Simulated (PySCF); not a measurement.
Gas-phase reaction: 2 SiH2ClNH2 + Si2N → 3 SiN + 4 H2 + SiCl2

Method: PySCF energies (xtb for GFN2) plus ideal-gas RRHO corrections (1 bar). † marks an energy on the PBE0/def2-TZVP geometry and frequencies; other levels use their own. Open shells (unrestricted): Si2N (multiplicity 2, electronic degeneracy 4), SiN (multiplicity 2); the rest are closed-shell singlets. GFN2 has no spin-polarisation term. Spin-orbit splitting is ignored; it lowers the true energy and changes the entropy of Si2N. B3LYP is the form with VWN-RPA correlation. SiH2ClNH2: computed as isolated molecules; such fragments, hydroxides, amides, oligomers or adducts are transient or little studied in the gas. The harmonic model lacks anharmonicity and excited electronic states, which grow with temperature; levels with a mode under 35 cm⁻¹ are left out. Internal rotation in SiH2ClNH2 is treated as a harmonic vibration of one conformer, which makes the entropy rough.

```json
[
 {"level": "B3LYP/def2-TZVP†", "ΔE electronic, kJ": "1414", "ΔH°(298 K), kJ": "1330", "ΔS°(298 K), J/K": "606", "ΔG°(1400 K), kJ": "467"},
 {"level": "BLYP/def2-TZVP†", "ΔE electronic, kJ": "1285", "ΔH°(298 K), kJ": "1202", "ΔS°(298 K), J/K": "606", "ΔG°(1400 K), kJ": "339"},
 {"level": "GFN2-xTB", "ΔE electronic, kJ": "1261", "ΔH°(298 K), kJ": "1175", "ΔS°(298 K), J/K": "590", "ΔG°(1400 K), kJ": "344"},
 {"level": "PBE/def2-TZVP†", "ΔE electronic, kJ": "1400", "ΔH°(298 K), kJ": "1316", "ΔS°(298 K), J/K": "606", "ΔG°(1400 K), kJ": "453"},
 {"level": "ωB97M-V/def2-TZVP†", "ΔE electronic, kJ": "1490", "ΔH°(298 K), kJ": "1406", "ΔS°(298 K), J/K": "606", "ΔG°(1400 K), kJ": "543"}
]
```
ΔH° is lowest at GFN2-xTB and highest at ωB97M-V/def2-TZVP†. No reference value is set beside these.
